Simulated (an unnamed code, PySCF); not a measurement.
This PySCF input computes a PBE0/def2-TZVPD energy:

```python
from pyscf import gto, scf, dft

mol = gto.M(
    atom='''
    C    -1.73209992   -0.03807944    0.20717380
    C    -0.41943778   -0.00922115    0.05016831
    Cl    0.55798338   -1.43856173    0.04393521
    Cl    0.46903202    1.46114021   -0.16677494
    H    -2.30348914    0.87811506    0.20466772
    H    -2.24654642   -0.97814555    0.33955502
    ''',
    basis='def2-tzvpd',
    charge=0,
    spin=0,
    verbose=4,
)

mf = dft.RKS(mol, xc='pbe0').density_fit(auxbasis='def2-universal-jkfit')
mf.grids.level = 3
mf.conv_tol = 1e-9
mf.max_cycle = 100
mf.max_memory = 1500
mf.kernel()
if not mf.converged:
    mf = mf.newton()
    mf.kernel(mf.make_rdm1())
mf.analyze()
```

Write an input for the same energy in the unnamed code and say what it gives.


Input for the unnamed code:
```yaml
crystal:
  periodic: [false, false, false]
  atoms:
    - {symbol: C, position_ang: [-1.73209992, -0.03807944, 0.20717380]}
    - {symbol: C, position_ang: [-0.41943778, -0.00922115, 0.05016831]}
    - {symbol: Cl, position_ang: [0.55798338, -1.43856173, 0.04393521]}
    - {symbol: Cl, position_ang: [0.46903202, 1.46114021, -0.16677494]}
    - {symbol: H, position_ang: [-2.30348914, 0.87811506, 0.20466772]}
    - {symbol: H, position_ang: [-2.24654642, -0.97814555, 0.33955502]}
basis:
  gaussian:
    orbitals: def2-TZVPD
hamiltonian:
  xc: {name: PBE0}
output: {forces: true}
```
It gives -997.44639 Eh, and PySCF -997.44642 Eh, a difference of 0.03 mEh, from the treatment of integrals and grids.
